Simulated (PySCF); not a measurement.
Gas-phase reaction: GaBr + 2 HBr → GaBr3 + H2

Method: PySCF energies plus ideal-gas RRHO corrections (1 bar). † marks an energy on the PBE0/def2-TZVP geometry and frequencies. CCSD(T) freezes the core. All species are closed-shell singlets. Br, Ga: all electrons, no relativistic terms. CCSD(T) isn't extrapolated to the basis-set limit.

CCSD(T)/def2-TZVPP† gives ΔH°(298 K) = -225 kJ.

Question: What do ωB97M-V/def2-TZVP†, PBE/def2-TZVP†, PBE0/def2-SVP† give?

Answer: ωB97M-V/def2-TZVP†: -212 kJ; PBE/def2-TZVP†: -196 kJ; PBE0/def2-SVP†: -209 kJ. For scale, ΔH°(298 K) is -225 kJ at this level, -212 kJ at ωB97M-V/def2-TZVP†, and runs from -250 to -162 kJ over the 20 levels computed.
